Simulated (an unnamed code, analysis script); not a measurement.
**Collinear and non-collinear states of CaMn2P2**

Aim: rank collinear and non-collinear patterns of moments in one cell of CaMn2P2.

Program: the unnamed code. Level of theory: PBEsol, PAW set soft_1 (files made for PBE). Results are calculated unless marked as measured.

### 1. The starting structure

The structure is trigonal, space group P-3m1 (No. 164). Conventional cell: a = 3.795 Å, b = 3.795 Å, c = 6.782 Å, α = 90.00°, β = 90.00°, γ = 120.00°. Nearest to Ca lie 6 P at 2.91 Å. Mn has 4 P at 2.27 to 2.30 Å nearest. P has 4 Mn at 2.27 to 2.30 Å and 3 Ca at 2.91 Å nearest. Farther neighbours are not listed.

The cell comes from the Materials Project, a database of computed structures, and the real compound, where it exists, may take another one.

The cell of this run holds 10 atoms, 4 of them with a starting moment; values «a cell» refer to the cell of the run in question.

### 2. The collinear state

The work starts on two spin channels, which tell the size of the moments.

input.yaml

```yaml
crystal:
  lattice:
    - [3.7945547274, 0.0, 0.0]
    - [-1.8972773637, 3.28618079, 0.0]
    - [0.0, 0.0, 13.563488]
  atoms:
    - { symbol: Ca, position: [0.0, 0.0, 0.0] }
    - { symbol: Ca, position: [0.0, 0.0, 0.5] }
    - { symbol: Mn, position: [0.33333333, 0.66666667, 0.308325], spin: 3.5 }
    - { symbol: Mn, position: [0.33333333, 0.66666667, 0.808325], spin: 3.5 }
    - { symbol: Mn, position: [0.66666667, 0.33333333, 0.191675], spin: 3.5 }
    - { symbol: Mn, position: [0.66666667, 0.33333333, 0.691675], spin: 3.5 }
    - { symbol: P, position: [0.66666667, 0.33333333, 0.3590025] }
    - { symbol: P, position: [0.66666667, 0.33333333, 0.8590025] }
    - { symbol: P, position: [0.33333333, 0.66666667, 0.1409975] }
    - { symbol: P, position: [0.33333333, 0.66666667, 0.6409975] }
magnetization:
  spin_polarized: true
kpoints:
  mp_grid: { grid: [8, 8, 2] }
hamiltonian:
  xc: pbesol
  pseudopotentials: { kind: paw, paw: { folder: soft_1 }, xc_functional: pbe }
scf:
  occupations: { method: fermi_dirac, width: 0.05 }
  max_iter: 120
  convergence: { dr2_threshold: 1.0e-08 }
  lower_state_search: "off"
output:
  write_density: true
  write_potential: true
  elf: true
  volumetric_format: npy
```

On the command line:

```bash
$ dft run input.yaml --threads 2 --pin off --max-ram 5632MiB --backend cpu --events-out ev --progress --plain --runs-dir out
```

Numbers of over 12 decimals in the logs are rounded to 6 here.

What it wrote:

```text
Engine: dft, aarch64-unknown-linux-gnu
Pseudopotentials: kind: paw
Pseudopotential: Ca, paw, valence charge 10, recommended cutoff 420 eV (normal), soft_1/Ca.paw
Pseudopotential: Mn, paw, valence charge 15, recommended cutoff 420 eV (normal), soft_1/Mn.paw
Pseudopotential: P, paw, valence charge 5, recommended cutoff 420 eV (normal), soft_1/P.paw
Functional definition: PBEsol
  exchange = pbesol_x
  correlation = pbesol_c
Crystal: 10 atoms, lattice volume = 169.131 Å³
Basis set: ecut = 420 eV, 3321 PW (Γ)
Bands: 69, of which v1, the nominal top of the filled ones, is band 50 counted from 1 (49 counted from 0)
Symmetry: 24 space group operations
Space group: P-3m1 (ITA 164), of the structure as read, at distance tolerance 5.5e-5 Å
Magnetic group: BNS 164.85 (UNI 1315), of the structure as read, at distance tolerance 5.5e-5 Å
k-points: 20 of 128
Non-local potential: Ca, projectors of the file, l = 0: 3, l = 1: 2, l = 2: 2
Non-local potential: Mn, projectors of the file, l = 0: 3, l = 1: 2, l = 2: 3, l = 3: 1
Non-local potential: P, projectors of the file, l = 0: 2, l = 1: 2, l = 2: 1
PAW form: soft (Blöchl's): semilocal exchange-correlation on the pseudo side does not see the compensation charge
PAW frozen core: Ca, regenerated for the run's functional, and the local potential with it (the file was generated under x = pbe(κ = 0.804, μ = 0.219515), c = pbe(β = 0.066725))
PAW frozen core: Mn, regenerated for the run's functional, and the local potential with it (the file was generated under x = pbe(κ = 0.804, μ = 0.219515), c = pbe(β = 0.066725))
PAW frozen core: P, regenerated for the run's functional, and the local potential with it (the file was generated under x = pbe(κ = 0.804, μ = 0.219515), c = pbe(β = 0.066725))
PAW one-centre angular grid: Ca, 110 points (default); XC on 64 Gauss nodes
PAW one-centre angular grid: Mn, 590 points (default); XC on 64 Gauss nodes
PAW one-centre angular grid: P, 110 points (default); XC on 64 Gauss nodes
Initial density: superposition of atomic densities (chi_scale 0.1, normalization cell, long waves kept (reshape's long-wave potential 0.13 eV rms))
Starting moments: Σ|m| = 14 μB on 4 of 10 sites
Initial wavefunctions: pseudopotential atomic-orbital guess
Functional: x = pbesol(κ = 0.804, μ = 0.123457), c = pbesol(β = 0.046)
SCF iter   1: F=—  HF=-22030.009368 eV  |F-HF|=—  |Δ(HF+E_count)|=         —  Δρ=4.70e-2 (↑4.70e-2 ↓4.02e-2)  dr2=6.05e0  dr2_m=2.33e0  M=10.011 μB ∫|m|=11.337 μB  β_m=0.30  ethr=3.10e-3  ⟨swp⟩=10.8  Hψ=14242  notcnv=0  defer=8
preconditioner: auto → Kerker (q_TF=auto, 2.500 Å⁻¹)  [metal: Δε(μ)=0.003 eV  Ē_g=6.379 eV  σ=0.050 eV  W_gap=0.01  n_scr=52 (ndim 8)  ℏωp=20.6 eV  f_vac=0.000  D(μ)=8.41/eV (n_scr^D=66)]
spin=Collinear: Kerker preconditioning applied to the charge; magnetization (m = ρ↑ − ρ↓) channel mixes plain (no charge-response kernel on spin).
SCF iter   2: F=—  HF=-22029.459511 eV  |F-HF|=—  |Δ(HF+E_count)|=   5.50e-1  Δρ=4.52e-2 (↑3.46e-2 ↓4.52e-2)  dr2=2.49e0  dr2_m=2.15e0  M=10.001 μB ∫|m|=11.369 μB  β_m=0.30  ethr=3.10e-3  ⟨swp⟩=2.6  Hψ=3687  notcnv=0  defer=291
Mixer restart at iter 2: flushing history
spin-set hold released at iteration 2 (the charge has settled, or the pull on large starting moments outlasts its swing): the magnetisation degrees of freedom join the quasi-Newton model from the next iteration; the mixer history was flushed
SCF iter   3: F=—  HF=-22029.473108 eV  |F-HF|=—  |Δ(HF+E_count)|=   1.36e-2  Δρ=3.66e-2 (↑3.14e-2 ↓3.66e-2)  dr2=1.47e0  dr2_m=1.61e0  M=9.600 μB ∫|m|=10.950 μB  β_m=0.47  ethr=2.49e-3  ⟨swp⟩=2.0  Hψ=2896  notcnv=0  defer=291
SCF iter   4: F=—  HF=-22029.739360 eV  |F-HF|=—  |Δ(HF+E_count)|=   2.66e-1  Δρ=2.08e-2 (↑3.95e-3 ↓2.08e-2)  dr2=8.07e-1  dr2_m=1.76e-1  M=8.465 μB ∫|m|=9.698 μB  β_m=0.53  ethr=1.47e-3  ⟨swp⟩=3.7  Hψ=4496  notcnv=0  defer=295
SCF iter   5: F=—  HF=-22029.713655 eV  |F-HF|=—  |Δ(HF+E_count)|=   2.57e-2  Δρ=1.16e-2 (↑1.16e-2 ↓3.53e-3)  dr2=2.54e-1  dr2_m=4.12e-2  M=7.778 μB ∫|m|=8.889 μB  β_m=0.63  ethr=8.07e-4  ⟨swp⟩=3.0  Hψ=4372  notcnv=0  defer=294
SCF iter   6: F=—  HF=-22029.709447 eV  |F-HF|=—  |Δ(HF+E_count)|=   4.21e-3  Δρ=5.34e-3 (↑5.34e-3 ↓1.46e-3)  dr2=4.80e-2  dr2_m=1.08e-2  M=7.658 μB ∫|m|=8.704 μB  β_m=0.82  ethr=2.54e-4  ⟨swp⟩=2.1  Hψ=3256  notcnv=0  defer=308
SCF iter   7: F=—  HF=-22029.711193 eV  |F-HF|=—  |Δ(HF+E_count)|=   1.75e-3  Δρ=7.51e-4 (↑7.51e-4 ↓4.91e-4)  dr2=8.69e-4  dr2_m=4.06e-4  M=7.515 μB ∫|m|=8.505 μB  β_m=0.91  ethr=4.80e-5  ⟨swp⟩=2.2  Hψ=3484  notcnv=0  defer=308
SCF iter   8: F=—  HF=-22029.711605 eV  |F-HF|=—  |Δ(HF+E_count)|=   4.12e-4  Δρ=4.03e-4 (↑2.64e-4 ↓4.03e-4)  dr2=7.51e-4  dr2_m=1.56e-5  M=7.476 μB ∫|m|=8.459 μB  β_m=0.95  ethr=8.69e-7  ⟨swp⟩=2.4  Hψ=4597  notcnv=0  defer=308
SCF iter   9: F=—  HF=-22029.711557 eV  |F-HF|=—  |Δ(HF+E_count)|=   4.79e-5  Δρ=6.11e-5 (↑5.25e-5 ↓6.11e-5)  dr2=1.79e-5  dr2_m=4.83e-7  M=7.465 μB ∫|m|=8.445 μB  β_m=0.88  ethr=7.51e-7  ⟨swp⟩=2.0  Hψ=2965  notcnv=0  defer=308
SCF iter  10: F=—  HF=-22029.711552 eV  |F-HF|=—  |Δ(HF+E_count)|=   5.49e-6  Δρ=5.19e-5 (↑5.19e-5 ↓4.73e-5)  dr2=1.73e-5  dr2_m=4.83e-8  M=7.462 μB ∫|m|=8.443 μB  β_m=0.94  ethr=1.79e-8  ⟨swp⟩=2.5  Hψ=4208  notcnv=0  defer=308
SCF iter  11: F=—  HF=-22029.711552 eV  |F-HF|=—  |Δ(HF+E_count)|=   9.01e-7  Δρ=1.59e-5 (↑1.59e-5 ↓1.30e-5)  dr2=1.65e-6  dr2_m=4.28e-9  M=7.463 μB ∫|m|=8.444 μB  β_m=0.97  ethr=1.73e-8  ⟨swp⟩=2.0  Hψ=3130  notcnv=0  defer=308
SCF iter  12: F=—  HF=-22029.711551 eV  |F-HF|=—  |Δ(HF+E_count)|=   1.85e-6  Δρ=8.09e-6 (↑8.09e-6 ↓6.54e-6)  dr2=4.21e-7  dr2_m=1.11e-9  M=7.463 μB ∫|m|=8.444 μB  β_m=0.98  ethr=1.65e-9  ⟨swp⟩=1.1  Hψ=2693  notcnv=0  defer=308
SCF iter  13: F=—  HF=-22029.711551 eV  |F-HF|=—  |Δ(HF+E_count)|=   3.77e-8  Δρ=1.54e-6 (↑1.54e-6 ↓1.28e-6)  dr2=1.60e-8  dr2_m=5.93e-11  M=7.463 μB ∫|m|=8.444 μB  β_m=0.92  ethr=4.21e-10  ⟨swp⟩=1.8  Hψ=2653  notcnv=0  defer=308
SCF iter  14: F=-22029.711551 eV  HF=-22029.711551 eV  |F-HF|=3.64e-10  |Δ(HF+E_count)|=   1.77e-9  Δρ=2.74e-7 (↑1.27e-7 ↓2.74e-7)  dr2=4.64e-10  dr2_m=1.44e-11  M=7.463 μB ∫|m|=8.444 μB  ethr=1.00e-11  ⟨swp⟩=12.4  Hψ=11516  notcnv=0
SCF 1 converged in 14 iterations: F = -22029.711551 eV  dr2 = 4.64e-10
  greatest PAW one-centre occupation: 1.000 electrons in one spin orbital (limit 2), on the Mn atom at site 5 (counted from 0), in its partial waves of l = 1
SCF converged after 14 iterations
Magnetization: 7.4628 μB (53.7314 up, 46.2686 down)
Absolute magnetization: 8.4485 μB (∫|ρ↑−ρ↓|, with the PAW one-centre terms)
Spin contamination: 0.2471 ħ² per cell (⟨S²⟩ above its minimum at these occupations)
Per-site moments (μB) at R_I (Å): [(-0.00427634, 1.199580), (-0.00427634, 1.199580), (1.795090, 0.936187122057), (1.795090, 0.936187), (1.795090, 0.936187), (1.795090, 0.936187), (-0.073358, 0.936187), (-0.073358, 0.936187), (-0.073358, 0.936187122057), (-0.073358, 0.936187)]
Free energy (F): -22029.711551 eV
Harris-Foulkes:  -22029.711551 eV  (|F-HF|=3.64e-10)
Internal energy: -22029.655135 eV  (E = F + TS)
E sigma→0 (E₀):  -22029.683343 eV
Entropy (-TS):   -0.056416 eV (-5.642 meV/atom)
Fermi energy:    10.870070 eV
--- Per-component energies (eV) ---
  E_band       = -1301.590527
  E_kinetic    = 2072.223623
  E_local      = -13277.067118  (includes V_loc(G=0)·N_el)
  E_nonlocal   = 2148.598510
  E_hartree    = 5226.687969
  E_xc         = -982.064174
  E_vxc        = -1125.804964  (∫ρ·V_xc dr)
  E_paw        = -9051.062941  (= ΣΔE_a)
  E_vpaw       = -1572.914769  (= ΣTr[D̂ρ^β])
  E_aug_tail   = 0.000370  (compensation charges beyond the density's cutoff)
  E_ewald      = -8168.071950
  E_core_change = 1.100576  (= ΣΔE_core)
  E_smearing   = -0.056416  (= −TS)
  E_closure    = -0.000000  (closes the sum)
  Σ components = -22029.711551   (vs F -22029.711551, Δ=0.00e0)
--- Band table (eV; the first three rows and the last of 40) ---
  k-point 0 ↑: bands = [... 46 lower, 10.0744, 10.0744, 10.1632, 10.1632, 11.4057, 12.3183, 12.3183, 12.4284, ... 15 higher]
  k-point 1 ↑: bands = [... 46 lower, 10.1194, 10.1194, 10.1194, 10.1194, 11.9055, 11.9055, 12.3635, 12.3635, ... 15 higher]
  k-point 2 ↑: bands = [... 46 lower, 10.0377, 10.0674, 10.0717, 10.0984, 11.4935, 11.5750, 11.8979, 12.1680, ... 15 higher]
  k-point 19 ↓: bands = [... 46 lower, 10.6622, 10.6622, 11.2200, 11.2200, 11.6390, 11.6390, 11.7877, 11.7877, ... 15 higher]
```

Elapsed: 19 s, on 2 threads of Arm Neoverse V2, shared host; peak memory 0.63 GiB.

Spin moment in the atom's sphere by atom:

```
atom  spin moment in the atom's sphere (μB)
 Ca1                                   0.00
 Ca2                                   0.00
 Mn3                                   1.80
 Mn4                                   1.80
 Mn5                                   1.80
 Mn6                                   1.80
  P7                                  -0.07
  P8                                  -0.07
  P9                                  -0.07
 P10                                  -0.07
```

Tables count atoms from 1; parts of the log count from 0.

The run ends ferromagnetic, with a net moment of 7.46 μB a cell. Only this order was typed.

Spin density in the ac plane at fractional y = 0.333, with atoms of Mn and P within 0.2 Å of it.

Values in e/Å³, 24 rows by 14 columns, each cell a mean:
```
0.0 0.0 0.0 0.0 0.0 0.0 0.0 0.0 0.0 0.0 0.0 0.0 0.0 0.0
0.0 0.0 0.0 0.0 0.0 0.0 0.0 0.0 0.0 0.0 0.0 0.0 0.0 0.0
0.0 0.0 0.0 0.0 0.0 0.0 0.0 0.0 0.0 0.0 0.0 0.0 0.0 0.0
0.0 0.0 0.0 0.0 0.0 0.0 0.0 0.0 0.0 0.0 0.0 0.0 0.0 0.0
0.0 0.0 0.1 0.1 0.0 0.0 0.0 0.0 0.0 0.0 0.0 0.0 0.0 0.0
0.0 0.0 0.0 0.0 0.0 0.0 0.0 0.0 0.1 0.1 0.1 0.0 0.0 0.0
0.0 0.0 0.0 0.0 0.0 0.0 0.1 0.3 0.9 1.5 1.2 0.4 0.1 0.0
0.0 0.0 0.0 0.0 0.0 0.0 0.2 0.5 1.6 2.7 2.2 0.8 0.3 0.1
0.0 0.0 0.0 0.0 0.0 0.0 0.0 0.1 0.2 0.4 0.3 0.1 0.1 0.0
0.0 0.0 0.0 0.0 0.0 0.0 0.0 0.0 0.0 0.0 0.0 0.0 0.0 0.0
0.0 0.0 0.0 0.0 0.0 0.0 0.0 0.0 0.0 0.0 0.0 0.0 0.0 0.0
0.0 0.0 0.0 0.0 0.0 0.0 0.0 0.0 0.0 0.0 0.0 0.0 0.0 0.0
0.0 0.0 0.0 0.0 0.0 0.0 0.0 0.0 0.0 0.0 0.0 0.0 0.0 0.0
0.0 0.0 0.0 0.0 0.0 0.0 0.0 0.0 0.0 0.0 0.0 0.0 0.0 0.0
0.0 0.0 0.0 0.0 0.0 0.0 0.0 0.0 0.0 0.0 0.0 0.0 0.0 0.0
0.0 0.0 0.0 0.0 0.0 0.0 0.0 0.0 0.0 0.0 0.0 0.0 0.0 0.0
0.0 0.0 0.1 0.1 0.0 0.0 0.0 0.0 0.0 0.0 0.0 0.0 0.0 0.0
0.0 0.0 0.0 0.0 0.0 0.0 0.0 0.0 0.1 0.1 0.1 0.0 0.0 0.0
0.0 0.0 0.0 0.0 0.0 0.0 0.1 0.3 0.9 1.5 1.2 0.4 0.1 0.0
0.0 0.0 0.0 0.0 0.0 0.0 0.2 0.5 1.6 2.7 2.2 0.8 0.3 0.1
0.0 0.0 0.0 0.0 0.0 0.0 0.0 0.1 0.2 0.4 0.3 0.1 0.1 0.0
0.0 0.0 0.0 0.0 0.0 0.0 0.0 0.0 0.0 0.0 0.0 0.0 0.0 0.0
0.0 0.0 0.0 0.0 0.0 0.0 0.0 0.0 0.0 0.0 0.0 0.0 0.0 0.0
0.0 0.0 0.0 0.0 0.0 0.0 0.0 0.0 0.0 0.0 0.0 0.0 0.0 0.0
```
Columns run along a (3.8 Å), rows up along c (13.6 Å). Atoms in or near the plane, at fractional coordinates: Mn at (0.67, 0.19), Mn at (0.67, 0.69), P at (0.67, 0.36), P at (0.67, 0.86).

Valence density in the ac plane at fractional y = 0.333, with atoms of Mn and P within 0.2 Å of it. It is the smooth field of the valence electrons, not physical close to the nuclei.

Values in e/Å³, 24 rows by 14 columns, each cell a mean:
```
 0  0  0  0  0  0  0  0  0  0  0  0  0  0
 0  0  0  0  0  0  0  0  0  0  0  0  0  0
 0  0  0  0  0  0  0  1  1  0  0  1  1  0
 0  0  0  0  0  0  1  1  0  0  0  1  1  0
 0  0  0  0  0  0  0  1  1  1  1  1  0  0
 0  0  0  0  0  0  0  0  1  1  1  0  0  0
 0  0  0  0  0  0  1  2  7 11  9  3  1  0
 0  0  0  0  0  0  1  3 12 20 17  6  1  0
 0  0  0  0  0  0  0  1  2  3  2  1  0  0
 0  0  0  0  0  0  0  0  0  0  0  0  0  0
 0  0  0  0  0  0  0  0  0  0  0  0  0  0
 0  0  0  0  0  0  0  0  0  0  0  0  0  0
 0  0  0  0  0  0  0  0  0  0  0  0  0  0
 0  0  0  0  0  0  0  0  0  0  0  0  0  0
 0  0  0  0  0  0  0  1  1  0  0  1  1  0
 0  0  0  0  0  0  1  1  0  0  0  1  1  0
 0  0  0  0  0  0  0  1  1  1  1  1  0  0
 0  0  0  0  0  0  0  0  1  1  1  0  0  0
 0  0  0  0  0  0  1  2  7 11  9  3  1  0
 0  0  0  0  0  0  1  3 12 20 17  6  1  0
 0  0  0  0  0  0  0  1  2  3  2  1  0  0
 0  0  0  0  0  0  0  0  0  0  0  0  0  0
 0  0  0  0  0  0  0  0  0  0  0  0  0  0
 0  0  0  0  0  0  0  0  0  0  0  0  0  0
```
Columns run along a (3.8 Å), rows up along c (13.6 Å). Atoms in or near the plane, at fractional coordinates: Mn at (0.67, 0.19), Mn at (0.67, 0.69), P at (0.67, 0.36), P at (0.67, 0.86).

ELF in the ac plane at fractional y = 0.333, with atoms of Mn and P within 0.2 Å of it. It is the smooth field of the valence electrons, not physical close to the nuclei.

Values, 24 rows by 14 columns, each cell a mean:
```
0.07 0.10 0.13 0.11 0.07 0.07 0.18 0.33 0.47 0.52 0.50 0.39 0.23 0.11
0.28 0.16 0.11 0.13 0.22 0.42 0.65 0.76 0.81 0.81 0.81 0.79 0.70 0.52
0.56 0.35 0.25 0.29 0.47 0.70 0.80 0.74 0.45 0.28 0.34 0.65 0.80 0.77
0.46 0.25 0.18 0.21 0.37 0.62 0.76 0.61 0.20 0.05 0.08 0.45 0.75 0.72
0.27 0.14 0.11 0.13 0.22 0.42 0.63 0.71 0.67 0.61 0.64 0.71 0.68 0.54
0.26 0.18 0.14 0.16 0.23 0.31 0.34 0.33 0.32 0.32 0.32 0.32 0.33 0.34
0.29 0.35 0.36 0.35 0.32 0.22 0.19 0.31 0.49 0.58 0.54 0.38 0.22 0.18
0.41 0.54 0.57 0.56 0.47 0.28 0.22 0.39 0.62 0.73 0.69 0.48 0.26 0.20
0.60 0.66 0.67 0.67 0.63 0.49 0.28 0.22 0.27 0.32 0.30 0.23 0.23 0.38
0.55 0.56 0.56 0.56 0.56 0.52 0.42 0.30 0.21 0.18 0.19 0.26 0.36 0.48
0.17 0.16 0.15 0.15 0.16 0.19 0.23 0.26 0.27 0.27 0.27 0.26 0.24 0.21
0.07 0.12 0.16 0.13 0.07 0.05 0.06 0.10 0.16 0.19 0.17 0.12 0.07 0.05
0.07 0.10 0.13 0.11 0.07 0.07 0.18 0.33 0.47 0.52 0.50 0.39 0.23 0.11
0.28 0.16 0.11 0.13 0.22 0.42 0.65 0.76 0.81 0.81 0.81 0.79 0.70 0.52
0.56 0.35 0.25 0.29 0.47 0.70 0.80 0.74 0.45 0.28 0.34 0.65 0.80 0.77
0.46 0.25 0.18 0.21 0.37 0.62 0.76 0.61 0.20 0.05 0.08 0.45 0.75 0.72
0.27 0.14 0.11 0.13 0.22 0.42 0.63 0.71 0.67 0.61 0.64 0.71 0.68 0.54
0.26 0.18 0.14 0.16 0.23 0.31 0.34 0.33 0.32 0.32 0.32 0.32 0.33 0.34
0.29 0.35 0.36 0.35 0.32 0.22 0.19 0.31 0.49 0.58 0.54 0.38 0.22 0.18
0.41 0.54 0.57 0.56 0.47 0.28 0.22 0.39 0.62 0.73 0.69 0.48 0.26 0.20
0.60 0.66 0.67 0.67 0.63 0.49 0.28 0.22 0.27 0.32 0.30 0.23 0.23 0.38
0.55 0.56 0.56 0.56 0.56 0.52 0.42 0.30 0.21 0.18 0.19 0.26 0.36 0.48
0.17 0.16 0.15 0.15 0.16 0.19 0.23 0.26 0.27 0.27 0.27 0.26 0.24 0.21
0.07 0.12 0.16 0.13 0.07 0.05 0.06 0.10 0.16 0.19 0.17 0.12 0.07 0.05
```
Columns run along a (3.8 Å), rows up along c (13.6 Å). Atoms in or near the plane, at fractional coordinates: Mn at (0.67, 0.19), Mn at (0.67, 0.69), P at (0.67, 0.36), P at (0.67, 0.86).

### 3. Denser mesh

Levels at the Fermi energy are partly filled, so moments and energy differences can hang on the k-mesh, and the state is solved again on a denser one.

input.yaml, the sections that differ from step 2:

```yaml
crystal:
  lattice:
    - [3.7945547274, 0.0, 0.0]
    - [-1.8972773637, 3.28618079, 0.0]
    - [0.0, 0.0, 13.563488]
  atoms:
    - { symbol: Ca, position: [0.0, 0.0, 0.0] }
    - { symbol: Ca, position: [0.0, 0.0, 0.5] }
    - { symbol: Mn, position: [0.33333333, 0.66666667, 0.308325], spin: 1.8 }
    - { symbol: Mn, position: [0.33333333, 0.66666667, 0.808325], spin: 1.8 }
    - { symbol: Mn, position: [0.66666667, 0.33333333, 0.191675], spin: 1.8 }
    - { symbol: Mn, position: [0.66666667, 0.33333333, 0.691675], spin: 1.8 }
    - { symbol: P, position: [0.66666667, 0.33333333, 0.3590025] }
    - { symbol: P, position: [0.66666667, 0.33333333, 0.8590025] }
    - { symbol: P, position: [0.33333333, 0.66666667, 0.1409975] }
    - { symbol: P, position: [0.33333333, 0.66666667, 0.6409975] }
kpoints:
  mp_grid: { grid: [12, 12, 3] }
basis:
  ecutwfc: 420.0
checkpoint:
  read: start
  write: ck
  compress: false
  write_wavefunctions: false
  write_every: 100000
# magnetization, hamiltonian, scf: as in step 2
# output: removed
```

On the command line:

```bash
$ dft run input.yaml --threads 4 --pin off --max-ram 11264MiB --backend cpu --events-out ev --progress --plain --runs-dir out
```

What it wrote:

```text
[...]
Free energy (F): -22029.712244 eV
[...]
Internal energy: -22029.657669 eV  (E = F + TS)
E sigma→0 (E₀):  -22029.684956 eV
Entropy (-TS):   -0.054575 eV (-5.457 meV/atom)
Fermi energy:    10.886745 eV
[...]
[key lines of the parts left out:]
SCF converged after 8 iterations
Magnetization: 7.4946 μB (53.7473 up, 46.2527 down)
```

Run time: 14 s. Hardware: 4 threads; peak memory 1 GiB.

Spin moment in the atom's sphere by atom:

```
atom  spin moment in the atom's sphere (μB)
 Ca1                                  -0.01
 Ca2                                  -0.01
 Mn3                                   1.80
 Mn4                                   1.80
 Mn5                                   1.80
 Mn6                                   1.80
  P7                                  -0.07
  P8                                  -0.07
  P9                                  -0.07
 P10                                  -0.07
```

The run ends ferromagnetic, with a net moment of 7.50 μB a cell, against 7.46 μB on the first mesh.

Signs and angles in the names of the patterns follow the order of the magnetic atoms in the input, which need not be their order in space.

In the spinor runs that follow the search for lower states is off.

(Part 1 of 3 ends here.)

[Logs and program files are shortened in this print: banners, set-up blocks, solver, clock and traceback lines can be left out without a mark of their own.]

[Logs are printed without paths, hosts, clocks, repeated set-up lines and the standing remarks that a program may print on its own settings, such as how far it seeks lower states.]

[Hosts, paths, dates, database ids (printed as entryN), source tags and the programs' standing remarks are cut or masked in the printed files.]
